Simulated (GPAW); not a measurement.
# S/Pt(111): work function by functional and basis

How far do functional and basis move the work function of S/Pt(111)?

Calculated with GPAW 26.7.0; GPAW, PAW setups; slab in vacuum, relaxation, in the first sound run; inputs show where later runs differ.

**1. Starting point**

The cell holds 5 atoms: 4 Pt and 1 S. Cell: a = 2.772 Å, b = 2.772 Å, c = 26.750 Å, α = 90.0°, β = 90.0°, γ = 60.0°. Vacuum lies along c.

**2. Relaxation**

The atoms are relaxed first, since the surface dipole, and with it the work function, follows the positions of the outer layers. The lowest 2 atoms are held at bulk positions and keep their forces.

Input file run.py:

```python
import json
import numpy as np
from ase import Atoms
from ase.constraints import FixAtoms
from ase.optimize import BFGS
from gpaw import GPAW, PW

slab = Atoms(
    ['Pt', 'Pt', 'Pt', 'Pt', 'S'],
    positions=[
        [0.00000, 0.00000, 9.00000],
        [1.38593, 0.80017, 11.26321],
        [2.77186, 1.60033, 13.52643],
        [0.00000, 0.00000, 15.78964],
        [2.77186, 1.60033, 17.74983]],
    cell=[[2.77186, 0.0, 0.0], [1.38593, 2.4005, 0.0], [0.0, 0.0, 26.74983]],
    pbc=[True, True, False])

slab.calc = GPAW(mode=PW(400), xc='PBE', kpts={'size': (13, 13, 1), 'gamma': True},
                 occupations={'name': 'fermi-dirac', 'width': 0.1}, nbands='160%',
                 convergence={'density': 1e-05}, maxiter=200,
                 poissonsolver={'dipolelayer': 'xy'},
                 symmetry={'tolerance': 1e-3, 'extra_ids': [1, 1, 0, 0, 0]}, txt='slab.txt')
result = {}
slab.set_constraint(FixAtoms([0, 1]))
path = []
opt = BFGS(slab, maxstep=0.2)
opt.attach(lambda: path.append((slab.get_potential_energy(), slab.positions.tolist(), slab.get_forces().tolist())))
result['relaxed'] = bool(opt.run(fmax=0.03, steps=40))
result['path'] = path
energy = slab.get_potential_energy()
fermi = slab.calc.get_fermi_level()
v = slab.calc.get_electrostatic_potential().mean((0, 1)) - fermi
n = slab.calc.get_pseudo_density().mean((0, 1))
L = slab.cell[2, 2]
z = np.arange(len(v)) * L / len(v)
low, high = slab.positions[:, 2].min(), slab.positions[:, 2].max()
below, above = np.interp([low - 6.8, high + 6.8], z, v)
slopes = [np.interp(x, z, np.gradient(v, z)) for x in (low - 6.8, high + 6.8)]
eps = np.array([[slab.calc.get_eigenvalues(k, s) for k in range(len(slab.calc.get_ibz_k_points()))]
                for s in range(slab.calc.get_number_of_spins())]) - fermi
top, bottom = eps[eps < 0].max(), eps[eps > 0].min()
dipole = slab.get_dipole_moment()[2]
print(f'energy {energy:.4f} eV, Fermi level {fermi:.4f} eV, dipole {dipole:.5f} e A')
print(f'potential 6.8 A off the faces, from the Fermi level: lower {below:.4f} eV, upper {above:.4f} eV')
print(f'slope of the potential there: lower {slopes[0]:.5f}, upper {slopes[1]:.5f} eV/A')
print(f'nearest levels on the mesh: {top:.4f} and {bottom:.4f} eV')
print('magnetic moment', round(slab.get_magnetic_moment(), 3))
result.update(energy=energy, fermi=fermi, dipole=dipole, below=below, above=above, slopes=slopes, edges=[top, bottom],
              z=z.tolist(), v=v.tolist(), n=n.tolist(), positions=slab.positions.tolist(),
              forces=slab.get_forces(apply_constraint=False).tolist(), moments=slab.get_magnetic_moments().tolist())
json.dump(result, open('result.json', 'w'))
```

Started as:

```bash
OMP_NUM_THREADS=1 OPENBLAS_NUM_THREADS=1 python run.py
```

Log:

```text
Step          Energy          fmax
BFGS:    0      -28.173391        0.777212
BFGS:    1      -28.182203        0.615196
BFGS:    2      -28.196140        0.217964
BFGS:    3      -28.198157        0.249126
BFGS:    4      -28.208382        0.331507
BFGS:    5      -28.217327        0.337503
BFGS:    6      -28.225591        0.247787
BFGS:    7      -28.228308        0.146271
BFGS:    8      -28.229162        0.124691
BFGS:    9      -28.229745        0.106666
BFGS:   10      -28.230181        0.056320
BFGS:   11      -28.230347        0.022792
energy -28.1164 eV, Fermi level 1.9300 eV, dipole 0.03885 e A
potential 6.8 A off the faces, from the Fermi level: lower 5.6766 eV, upper 4.6240 eV
slope of the potential there: lower -0.00010, upper -0.00004 eV/A
nearest levels on the mesh: -0.0266 and 0.0084 eV
magnetic moment 0.0
```

Run time: 25 min. Hardware: 1 thread of Arm Neoverse V1, shared host; peak memory 0.24 GiB.

The steps of the relaxation:

| step | energy less that of the first step (eV) | largest force (eV/Å) |
| --- | --- | --- |
| 1 | 0.0000 | 0.7772 |
| 2 | -0.0089 | 0.6152 |
| 3 | -0.0228 | 0.2180 |
| 4 | -0.0248 | 0.2491 |
| 5 | -0.0353 | 0.3315 |
| 6 | -0.0445 | 0.3375 |
| 7 | -0.0531 | 0.2478 |
| 8 | -0.0558 | 0.1463 |
| 9 | -0.0565 | 0.1247 |
| 10 | -0.0569 | 0.1067 |
| 11 | -0.0571 | 0.0563 |
| 12 | -0.0571 | 0.0228 |

The atoms that moved most (Å):

| atom | dx | dy | dz | length |
| --- | --- | --- | --- | --- |
| Pt4 | 0.000 | 0.000 | 0.187 | 0.187 |
| S5 | 0.000 | 0.000 | 0.166 | 0.166 |
| Pt3 | 0.000 | 0.000 | 0.067 | 0.067 |

Final coordinates:

```
Pt S
1.0
     2.77186    0.00000    0.00000
     1.38593    2.40050    0.00000
     0.00000    0.00000   26.74983
Pt S
4 1
Direct
  0.00000 0.00000 0.33645
  0.33333 0.33333 0.42106
  0.66667 0.66667 0.50815
  0.00000 0.00000 0.59725
  0.66667 0.66667 0.66974
```

This step gave:

| Property | Result |
| --- | --- |
| dipole along the normal | 0.03885 e·Å |
| levels nearest the Fermi level on the mesh | -0.02657, 0.008386 eV from the Fermi level |
| upper work function | 4.624 eV |
| lower work function | 5.677 eV |

The electrostatic potential energy of an electron (without an applied field's), less the Fermi level, planar mean oscillates, so the rows of the table below give means over windows of 2.25 Å about each position, cut where the curve ends. Its maxima inside the range that stand out by 2 % of the span (Å: eV): 10.2: -0.282, 12.4: 0.160, 14.8: 0.375, 17.0: -3.10. Its minima: 9.0: -26.9, 11.2: -27.1, 13.6: -27.1, 15.9: -27.4, 17.9: -26.6.

Electrostatic potential energy of an electron (without an applied field's), less the Fermi level, planar mean against z; means over each step:

z (Å), electrostatic potential energy of an electron (without an applied field's), less the Fermi level, planar mean (eV) and a bar from the least value:
```
     1.12        5.6 ##############################
     3.38        5.7 ##############################
     5.62        5.7 ##############################
     7.88       -3.2 #################
    10.12      -11.9 #####
    12.38      -11.0 ######
    14.62      -10.6 #######
    16.88      -15.3 
    19.12       -1.2 ####################
    21.38        4.6 ############################
    23.62        4.6 ############################
    25.88        4.7 #############################
```

The pseudo valence density, planar mean oscillates, so the rows of the table below give means over windows of 2.35 Å about each position, cut where the curve ends. Its maxima inside the range that stand out by 2 % of the span (Å: e/Å³): 9.0: 2.40, 11.3: 2.35, 13.7: 2.30, 16.0: 2.37, 17.5: 0.554, 18.2: 0.546. Its minima: 10.1: 0.329, 12.4: 0.290, 14.8: 0.271, 17.1: 0.422, 18.0: 0.480.

Table of pseudo valence density, planar mean by z; means over each step:

| z (Å) | pseudo valence density, planar mean (e/Å³) |
| --- | --- |
| 3.53 | 3.0e-6 |
| 5.88 | 0.00211 |
| 8.23 | 0.833 |
| 10.58 | 1.07 |
| 12.93 | 1.03 |
| 15.28 | 1.01 |
| 17.63 | 0.502 |
| 19.98 | 0.0310 |
| 22.33 | 2.0e-5 |

The relaxation lowered the energy of the cell by 0.0571 eV (energies extrapolated to zero smearing; the optimiser's log prints free energies). The largest force left on a free atom is 0.023 eV/Å.

**3. The slab's potential**

With the geometry fixed, the planar mean of the potential gives the vacuum level on each side.

This step: GPAW, PAW setups; slab in vacuum (GPAW 26.7.0).

run.py: that of step 2 with these lines changed.

```diff
@@ -3,4 +3,2 @@
 from ase import Atoms
-from ase.constraints import FixAtoms
-from ase.optimize import BFGS
 from gpaw import GPAW, PW
@@ -12,5 +10,5 @@
         [1.38593, 0.80017, 11.26321],
-        [2.77186, 1.60033, 13.52643],
-        [0.00000, 0.00000, 15.78964],
-        [2.77186, 1.60033, 17.74983]],
+        [2.77186, 1.60033, 13.59306],
+        [-0.00000, 0.00000, 15.97621],
+        [2.77186, 1.60033, 17.91556]],
     cell=[[2.77186, 0.0, 0.0], [1.38593, 2.4005, 0.0], [0.0, 0.0, 26.74983]],
@@ -22,10 +20,4 @@
                  poissonsolver={'dipolelayer': 'xy'},
-                 symmetry={'tolerance': 1e-3, 'extra_ids': [1, 1, 0, 0, 0]}, txt='slab.txt')
+                 symmetry={'tolerance': 1e-3}, txt='slab.txt')
 result = {}
-slab.set_constraint(FixAtoms([0, 1]))
-path = []
-opt = BFGS(slab, maxstep=0.2)
-opt.attach(lambda: path.append((slab.get_potential_energy(), slab.positions.tolist(), slab.get_forces().tolist())))
-result['relaxed'] = bool(opt.run(fmax=0.03, steps=40))
-result['path'] = path
 energy = slab.get_potential_energy()
```

Log:

```text
energy -28.1164 eV, Fermi level 1.9300 eV, dipole 0.03877 e A
potential 6.8 A off the faces, from the Fermi level: lower 5.6765 eV, upper 4.6239 eV
slope of the potential there: lower -0.00008, upper -0.00006 eV/A
nearest levels on the mesh: -0.0266 and 0.0084 eV
magnetic moment 0.0
```

Run time: 4.2 min. Hardware: 1 thread; peak memory 0.24 GiB.

Numbers from this step:

* dipole along the normal: 0.03877 e·Å
* levels nearest the Fermi level on the mesh: -0.02656, 0.008391 eV from the Fermi level

The electrostatic potential energy of an electron (without an applied field's), less the Fermi level, planar mean oscillates, so the rows of the table below give means over windows of 2.25 Å about each position, cut where the curve ends. Its maxima inside the range that stand out by 2 % of the span (Å: eV): 10.2: -0.282, 12.4: 0.160, 14.8: 0.375, 17.0: -3.10. Its minima: 9.0: -26.9, 11.2: -27.1, 13.6: -27.1, 15.9: -27.4, 17.9: -26.6.

The electrostatic potential energy of an electron (without an applied field's), less the Fermi level, planar mean by z; means over each step:

| z (Å) | electrostatic potential energy of an electron (without an applied field's), less the Fermi level, planar mean (eV) |
| --- | --- |
| 1.12 | 5.63 |
| 3.38 | 5.68 |
| 5.62 | 5.66 |
| 7.88 | -3.25 |
| 10.12 | -11.9 |
| 12.38 | -11.0 |
| 14.62 | -10.6 |
| 16.88 | -15.3 |
| 19.12 | -1.24 |
| 21.38 | 4.62 |
| 23.62 | 4.62 |
| 25.88 | 4.65 |

The pseudo valence density, planar mean oscillates, so the rows of the table below give means over windows of 2.35 Å about each position, cut where the curve ends. Its maxima inside the range that stand out by 2 % of the span (Å: e/Å³): 9.0: 2.40, 11.3: 2.35, 13.7: 2.30, 16.0: 2.37, 17.5: 0.554, 18.2: 0.546. Its minima: 10.1: 0.329, 12.4: 0.290, 14.8: 0.271, 17.1: 0.422, 18.0: 0.480.

The pseudo valence density, planar mean by z; means over each step:

| z (Å) | pseudo valence density, planar mean (e/Å³) |
| --- | --- |
| 3.53 | 3.0e-6 |
| 5.88 | 0.00211 |
| 8.23 | 0.833 |
| 10.58 | 1.07 |
| 12.93 | 1.03 |
| 15.28 | 1.01 |
| 17.63 | 0.502 |
| 19.98 | 0.0310 |
| 22.33 | 2.0e-5 |

Force by atom:

| atom | x (eV/Å) | y (eV/Å) | z (eV/Å) | size |
| --- | --- | --- | --- | --- |
| Pt1 | 0.000 | 0.000 | -0.542 | 0.542 |
| Pt2 | 0.000 | 0.000 | 0.541 | 0.541 |
| Pt3 | 0.000 | 0.000 | -0.013 | 0.013 |
| Pt4 | 0.000 | 0.000 | 0.023 | 0.023 |
| S5 | 0.000 | 0.000 | -0.008 | 0.008 |

The potential is flat to 7.9e-5 eV/Å where it is read, so the vacuum is wide enough.

**4. Self-consistent run: xc = "vdW-DF2"**

The same geometry under vdW-DF2, to see how far the functional moves the levels against the vacuum (the van der Waals functionals take revPBE setups).

run.py: that of step 3 with these lines changed.

```diff
@@ -16,3 +16,3 @@
 
-slab.calc = GPAW(mode=PW(400), xc='PBE', kpts={'size': (13, 13, 1), 'gamma': True},
+slab.calc = GPAW(mode=PW(400), xc='vdW-DF2', kpts={'size': (13, 13, 1), 'gamma': True},
                  occupations={'name': 'fermi-dirac', 'width': 0.1}, nbands='160%',
```

Log:

```text
energy -685.5618 eV, Fermi level 1.8406 eV, dipole 0.03395 e A
potential 6.8 A off the faces, from the Fermi level: lower 5.9222 eV, upper 5.0007 eV
slope of the potential there: lower -0.00025, upper -0.00018 eV/A
nearest levels on the mesh: -0.0247 and 0.0029 eV
magnetic moment 0.0
```

It took 10 min on 1 thread; peak memory 0.37 GiB.

Numbers from this step:

* dipole along the normal: 0.03395 e·Å
* levels nearest the Fermi level on the mesh: -0.02471, 0.002905 eV from the Fermi level
* upper work function: 5.001 eV
* lower work function: 5.922 eV

Electrostatic potential energy of an electron (without an applied field's), less the Fermi level, planar mean against z:

| z (Å) | electrostatic potential energy of an electron (without an applied field's), less the Fermi level, planar mean (eV) |
| --- | --- |
| 0.0 | 5.46 |
| 0.5 | 5.92 |
| 1.0 | 5.92 |
| 1.5 | 5.92 |
| 2.0 | 5.92 |
| 2.5 | 5.92 |
| 3.0 | 5.92 |
| 3.5 | 5.92 |
| 4.0 | 5.92 |
| 4.5 | 5.92 |
| 5.0 | 5.92 |
| 5.5 | 5.91 |
| 6.0 | 5.90 |
| 6.5 | 5.83 |
| 7.0 | 5.58 |
| 7.5 | 4.63 |
| 8.0 | 0.915 |
| 8.5 | -12.4 |
| 9.0 | -27.0 |
| 9.5 | -12.9 |
| 10.0 | -1.22 |
| 10.5 | -4.90 |
| 11.0 | -22.2 |
| 11.5 | -22.9 |
| 12.0 | -5.41 |
| 12.5 | -0.471 |
| 13.0 | -9.66 |
| 13.5 | -26.4 |
| 14.0 | -16.6 |
| 14.5 | -2.05 |
| 15.0 | -1.35 |
| 15.5 | -14.3 |
| 16.0 | -27.4 |
| 16.5 | -13.2 |
| 17.0 | -3.41 |
| 17.5 | -12.5 |
| 18.0 | -25.4 |
| 18.5 | -5.20 |
| 19.0 | 2.71 |
| 19.5 | 4.50 |
| 20.0 | 4.89 |
| 20.5 | 4.97 |
| 21.0 | 4.99 |
| 21.5 | 5.00 |
| 22.0 | 5.00 |
| 22.5 | 5.00 |
| 23.0 | 5.00 |
| 23.5 | 5.00 |
| 24.0 | 5.00 |
| 24.5 | 5.00 |
| 25.0 | 5.00 |
| 25.5 | 5.00 |
| 26.0 | 5.00 |
| 26.5 | 5.15 |

The pseudo valence density, planar mean by z:

z (Å), pseudo valence density, planar mean (e/Å³) and a bar:
```
      5.0       0.00 
      5.5       0.00 
      6.0       0.00 
      6.5       0.00 
      7.0       0.01 
      7.5       0.05 #
      8.0       0.23 ###
      8.5       0.96 ############
      9.0       2.38 ##############################
      9.5       0.98 ############
     10.0       0.35 ####
     10.5       0.48 ######
     11.0       1.75 ######################
     11.5       1.84 #######################
     12.0       0.50 ######
     12.5       0.30 ####
     13.0       0.74 #########
     13.5       2.29 #############################
     14.0       1.26 ################
     14.5       0.36 #####
     15.0       0.31 ####
     15.5       1.03 #############
     16.0       2.35 ##############################
     16.5       0.89 ###########
     17.0       0.42 #####
     17.5       0.54 #######
     18.0       0.49 ######
     18.5       0.41 #####
     19.0       0.12 ##
     19.5       0.03 
     20.0       0.01 
     20.5       0.00 
     21.0       0.00 
     21.5       0.00
```

Force by atom:

| atom | x (eV/Å) | y (eV/Å) | z (eV/Å) | size |
| --- | --- | --- | --- | --- |
| Pt1 | 0.00 | 0.00 | -1.84 | 1.84 |
| Pt2 | 0.00 | 0.00 | 0.62 | 0.62 |
| Pt3 | 0.00 | 0.00 | 0.09 | 0.09 |
| Pt4 | 0.00 | 0.00 | -0.10 | 0.10 |
| S5 | 0.00 | 0.00 | 1.23 | 1.23 |

The upper face's work function is 5.001 eV, against 4.624 eV in the first plane-wave PBE run at this geometry.

**5. Self-consistent run: xc = "LDA"**

The same geometry under LDA, to see how far the functional moves the levels against the vacuum.

run.py: that of step 4 with these lines changed.

```diff
@@ -16,3 +16,3 @@
 
-slab.calc = GPAW(mode=PW(400), xc='vdW-DF2', kpts={'size': (13, 13, 1), 'gamma': True},
+slab.calc = GPAW(mode=PW(400), xc='LDA', kpts={'size': (13, 13, 1), 'gamma': True},
                  occupations={'name': 'fermi-dirac', 'width': 0.1}, nbands='160%',
```

Log:

```text
energy -34.4478 eV, Fermi level 1.6123 eV, dipole 0.04372 e A
potential 6.8 A off the faces, from the Fermi level: lower 6.0617 eV, upper 4.8742 eV
slope of the potential there: lower -0.00007, upper -0.00007 eV/A
nearest levels on the mesh: -0.0251 and 0.0118 eV
magnetic moment 0.0
```

Wall time 3.8 min (1 thread); peak memory 0.24 GiB.

This step gave:

```
dipole along the normal                    : 0.04372 e·Å
levels nearest the Fermi level on the mesh : -0.02508, 0.01181 eV from the Fermi level
upper work function                        : 4.874 eV
lower work function                        : 6.062 eV
```

The upper face's work function is 4.874 eV, against 4.624 eV in the first plane-wave PBE run at this geometry.

**6. Self-consistent run: xc = "revPBE"**

The same geometry under revPBE, to see how far the functional moves the levels against the vacuum.

run.py: that of step 5 with these lines changed.

```diff
@@ -16,3 +16,3 @@
 
-slab.calc = GPAW(mode=PW(400), xc='LDA', kpts={'size': (13, 13, 1), 'gamma': True},
+slab.calc = GPAW(mode=PW(400), xc='revPBE', kpts={'size': (13, 13, 1), 'gamma': True},
                  occupations={'name': 'fermi-dirac', 'width': 0.1}, nbands='160%',
```

Log:

```text
energy -25.7227 eV, Fermi level 2.0222 eV, dipole 0.03721 e A
potential 6.8 A off the faces, from the Fermi level: lower 5.5343 eV, upper 4.5238 eV
slope of the potential there: lower -0.00008, upper -0.00006 eV/A
nearest levels on the mesh: -0.0281 and 0.0062 eV
magnetic moment 0.0
```

It took 2.7 min on 1 thread; peak memory 0.24 GiB.

Numbers from this step:

```yaml
dipole_along_the_normal: 0.03721 e·Å
levels_nearest_the_fermi_level_on_the_mesh: -0.02809, 0.006174 eV from the Fermi level
upper_work_function: 4.524 eV
lower_work_function: 5.534 eV
```

Table of electrostatic potential energy of an electron (without an applied field's), less the Fermi level, planar mean by z:

| z (Å) | electrostatic potential energy of an electron (without an applied field's), less the Fermi level, planar mean (eV) |
| --- | --- |
| 0.0 | 5.03 |
| 0.5 | 5.53 |
| 1.0 | 5.53 |
| 1.5 | 5.53 |
| 2.0 | 5.53 |
| 2.5 | 5.53 |
| 3.0 | 5.53 |
| 3.5 | 5.53 |
| 4.0 | 5.53 |
| 4.5 | 5.53 |
| 5.0 | 5.53 |
| 5.5 | 5.53 |
| 6.0 | 5.52 |
| 6.5 | 5.47 |
| 7.0 | 5.27 |
| 7.5 | 4.46 |
| 8.0 | 0.912 |
| 8.5 | -12.3 |
| 9.0 | -26.9 |
| 9.5 | -12.6 |
| 10.0 | -0.830 |
| 10.5 | -4.59 |
| 11.0 | -22.0 |
| 11.5 | -22.8 |
| 12.0 | -5.12 |
| 12.5 | -0.0769 |
| 13.0 | -9.43 |
| 13.5 | -26.3 |
| 14.0 | -16.5 |
| 14.5 | -1.72 |
| 15.0 | -0.995 |
| 15.5 | -14.2 |
| 16.0 | -27.3 |
| 16.5 | -13.0 |
| 17.0 | -3.21 |
| 17.5 | -12.6 |
| 18.0 | -25.6 |
| 18.5 | -5.39 |
| 19.0 | 2.45 |
| 19.5 | 4.11 |
| 20.0 | 4.44 |
| 20.5 | 4.50 |
| 21.0 | 4.52 |
| 21.5 | 4.52 |
| 22.0 | 4.52 |
| 22.5 | 4.52 |
| 23.0 | 4.52 |
| 23.5 | 4.52 |
| 24.0 | 4.52 |
| 24.5 | 4.52 |
| 25.0 | 4.52 |
| 25.5 | 4.52 |
| 26.0 | 4.52 |
| 26.5 | 4.69 |

The upper face's work function is 4.524 eV, against 4.624 eV in the first plane-wave PBE run at this geometry.

**7. OptPBE vdW: xc = "optPBE-vdW"**

The same geometry under optPBE-vdW, to see how far the functional moves the levels against the vacuum (the van der Waals functionals take revPBE setups).

run.py: that of step 6 with these lines changed.

```diff
@@ -16,3 +16,3 @@
 
-slab.calc = GPAW(mode=PW(400), xc='revPBE', kpts={'size': (13, 13, 1), 'gamma': True},
+slab.calc = GPAW(mode=PW(400), xc='optPBE-vdW', kpts={'size': (13, 13, 1), 'gamma': True},
                  occupations={'name': 'fermi-dirac', 'width': 0.1}, nbands='160%',
```

Log:

```text
energy -98.6275 eV, Fermi level 1.8028 eV, dipole 0.03539 e A
potential 6.8 A off the faces, from the Fermi level: lower 5.8227 eV, upper 4.8618 eV
slope of the potential there: lower -0.00009, upper -0.00006 eV/A
nearest levels on the mesh: -0.0303 and 0.0020 eV
magnetic moment 0.0
```

The job ended after 2.8 min (1 thread; peak memory 0.37 GiB).

Numbers from this step:

- dipole along the normal: 0.03539 e·Å
- levels nearest the Fermi level on the mesh: -0.03029, 0.002030 eV from the Fermi level
- upper work function: 4.862 eV
- lower work function: 5.823 eV

The electrostatic potential energy of an electron (without an applied field's), less the Fermi level, planar mean oscillates, so the rows of the table below give means over windows of 2.25 Å about each position, cut where the curve ends. Its maxima inside the range that stand out by 2 % of the span (Å: eV): 10.2: -0.366, 12.4: 0.0754, 14.8: 0.293, 17.0: -3.12. Its minima: 9.0: -26.8, 11.2: -26.9, 13.6: -26.9, 15.9: -27.3, 17.9: -26.5.

The electrostatic potential energy of an electron (without an applied field's), less the Fermi level, planar mean by z; means over each step:

z (Å), electrostatic potential energy of an electron (without an applied field's), less the Fermi level, planar mean (eV) and a bar from the least value:
```
     1.12        5.8 ##############################
     3.38        5.8 ##############################
     5.62        5.8 ##############################
     7.88       -3.2 #################
    10.12      -11.8 #####
    12.38      -11.0 ######
    14.62      -10.6 #######
    16.88      -15.3 
    19.12       -1.1 ####################
    21.38        4.9 #############################
    23.62        4.9 #############################
    25.88        4.9 #############################
```

The upper face's work function is 4.862 eV, against 4.624 eV in the first plane-wave PBE run at this geometry.

(Part 1 of 2 ends here.)

[Logs are printed without paths, hosts, clocks, repeated set-up lines and the standing remarks that a program may print on its own settings, such as how far it seeks lower states.]

[Hosts, paths, dates, database ids (printed as entryN), source tags and the programs' standing remarks are cut or masked in the printed files.]
